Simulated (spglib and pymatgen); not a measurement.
```cif
data_K4Ni2O4
_chemical_formula_sum 'K4 Ni2 O4'
_space_group_name_H-M_alt 'I4/mmm'
_space_group_IT_number 139
_space_group_name_Hall '-I 4 2'
_cell_length_a 3.92367
_cell_length_b 3.92367
_cell_length_c 12.73973
_cell_angle_alpha 90.000
_cell_angle_beta 90.000
_cell_angle_gamma 90.000
loop_
_atom_site_label
_atom_site_type_symbol
_atom_site_symmetry_multiplicity
_atom_site_Wyckoff_symbol
_atom_site_fract_x
_atom_site_fract_y
_atom_site_fract_z
_atom_site_occupancy
K1 K 4 e 0.00000 0.00000 0.34559 1
Ni1 Ni 2 a 0.00000 0.00000 0.00000 1
O1 O 4 e 0.00000 0.00000 0.13271 1
```

Question: With the formal charges K +1, Ni +2, O -2, give the electrostatic site potentials and the Ewald energy per formula unit.

Answer: Ewald energy -72.47 eV per K2NiO2 (-6992 kJ/mol). Potentials: K (4e) -10.38 V, Ni (2a) -21.47 V, O (4e) 20.31 V (zero of potential: the cell average). This is the point-charge term alone, without repulsion, polarisation or covalency.

The structure is the DFT-relaxed one (GGA, GGA+U or r2SCAN) of Materials Project entry mp-19252. (spglib and pymatgen; tolerance 0.01 Å.)
